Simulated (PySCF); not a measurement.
Gas-phase reaction: GeH₄ + 3 Cl → GeHCl₃ + 3 H

Energies from PySCF, thermal terms from the rigid-rotor harmonic-oscillator model, ideal gas at 1 bar. † marks an energy on the PBE0/def2-TZVP geometry and frequencies; other levels use their own. MP2 freezes the core. Open shells (unrestricted): Cl (multiplicity 2, electronic degeneracy 6), H (multiplicity 2); the rest are closed-shell singlets. Spin-orbit splitting is ignored; it lowers the true energy and changes the entropy of Cl. Ge: all electrons, no relativistic terms. MP2 isn't extrapolated to the basis-set limit; its ΔH°(298 K) is -172.9 kJ in def2-SVP and -228.0 kJ in def2-TZVPP. The harmonic model lacks anharmonicity and excited electronic states, which grow with temperature; levels with a mode under 35 cm⁻¹ are left out.

```
level              ΔE electronic, kJ  ΔH°(298 K), kJ  ΔS°(298 K), J/K  ΔG°(800 K), kJ
-----------------  -----------------  --------------  ---------------  --------------
MP2/def2-SVP†                   -134            -173              -48            -144
MP2/def2-TZVPP†                 -190            -228              -48            -199
PBE/def2-SVP                    -166            -203              -46            -176
PBE/def2-TZVP†                  -167            -205              -48            -176
PBE0/def2-TZVP                  -148            -186              -48            -157
r2SCAN/def2-TZVP†               -147            -186              -48            -156
```
ΔH° is lowest at MP2/def2-TZVPP† and highest at MP2/def2-SVP†. No reference value is set beside these.
